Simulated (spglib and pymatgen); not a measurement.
A powder of Mn₆Si₇Ni₁₆ is cubic.

Simulated powder pattern, Mo Kα, λ = 0.71073 Å (kinematic, ideal powder, no thermal factors, no anomalous dispersion; the 18 strongest lines at most, above 1 %, up to 2θ = 45°):

```tsv
2θ (°)	I/Imax (%)
7.39	7.6
14.81	14
18.16	19
19.27	100
21.00	94
21.97	33
22.29	18
23.51	6.8
24.39	12
28.65	7.1
31.72	22
32.40	14
34.13	14
34.34	7.6
35.79	9.9
36.79	9.2
37.39	25
43.27	7.1
```

### Question
Assign Miller indices and find the cell.

### Answer
With 1/d² = (h² + k² + l²)/a², the values of sin²θ stand in the ratios 4 : 16 : 24 : 27 : 32 : 35 : 36 : 40 : 43 : 59 : 72 : 75 : 83 : 84 : 91 : 96 : 99 : 131. Centring F, a = 11.032 Å, b = 11.032 Å, c = 11.032 Å, α = 90.00°, β = 90.00°, γ = 90.00°. Lines: 7.39° (200), 14.81° (400), 18.16° (422), 19.27° (511)+(333), 21.00° (440), 21.97° (531), 22.29° (600)+(442), 23.51° (620), 24.39° (533), 28.65° (731)+(553), 31.72° (660)+(822), 32.40° (555)+(751), 34.13° (753)+(911), 34.34° (842), 35.79° (931), 36.79° (844), 37.39° (933)+(771), 43.27° (971)+(955). The structure behind the pattern has space group Fm-3m (No. 225); the lines alone need not fix it.

Structure: Materials Project mp-22290, relaxed with DFT. By spglib and pymatgen, symprec 0.01 Å.
